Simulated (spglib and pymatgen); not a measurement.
**Sc$_{7}$CoI$_{12}$: one structure**

This cell was written in a non-standard basis with a shifted origin.

```yaml
crystal:
  lattice:
    - [-8.61062, 5.16198, -14.59884]
    - [-12.98460, 0.82637, -7.56394]
    - [-0.09686, -1.77385, 14.94456]
  atoms:
    - { symbol: Co, position: [0.88119, 0.89347, 0.93186] }
    - { symbol: I, position: [0.88523, 0.27438, 0.47668] }
    - { symbol: I, position: [0.88523, 0.04930, 0.55095] }
    - { symbol: I, position: [0.89866, 0.80326, 0.63520] }
    - { symbol: I, position: [0.89866, 0.65208, 0.02207] }
    - { symbol: I, position: [0.89866, 0.19013, 0.17325] }
    - { symbol: I, position: [0.87715, 0.43829, 0.08769] }
    - { symbol: I, position: [0.86372, 0.13486, 0.84165] }
    - { symbol: I, position: [0.86372, 0.98368, 0.22852] }
    - { symbol: I, position: [0.88523, 0.34865, 0.77603] }
    - { symbol: I, position: [0.87715, 0.51256, 0.38704] }
    - { symbol: I, position: [0.86372, 0.59681, 0.69047] }
    - { symbol: I, position: [0.87715, 0.73764, 0.31277] }
    - { symbol: Sc, position: [0.48870, 0.19695, 0.56264] }
    - { symbol: Sc, position: [0.48870, 0.26269, 0.81958] }
    - { symbol: Sc, position: [0.27368, 0.58999, 0.30108] }
    - { symbol: Sc, position: [0.27368, 0.78119, 0.23534] }
    - { symbol: Sc, position: [0.48870, 0.00575, 0.62838] }
    - { symbol: Sc, position: [0.27368, 0.52425, 0.04414] }
    - { symbol: Sc, position: [0.38119, 0.89347, 0.93186] }
```

Find the space group, the conventional cell and the occupied Wyckoff positions.

Trigonal, point group -3, Pearson symbol hR20; the primitive cell holds 20 atoms. Sites, in one of the equivalent choices of origin:

Space group R-3, hexagonal axes (No. 148); a = b = 15.0498 Å, c = 10.3578 Å, α = β = 90.00°, γ = 120.00°

```tsv
atom	site	symmetry	x	y	z
Sc	3b	-3.	0.0000	0.0000	0.5000
Sc	18f	1	0.1494	0.0418	0.1308
Co	3a	-3.	0.0000	0.0000	0.0000
I	18f	1	0.3083	0.2297	0.0058
I	18f	1	0.1245	0.1748	0.3347
```

Structure: Materials Project mp-541175, relaxed with DFT. Analysis: spglib and pymatgen, 0.01 Å.
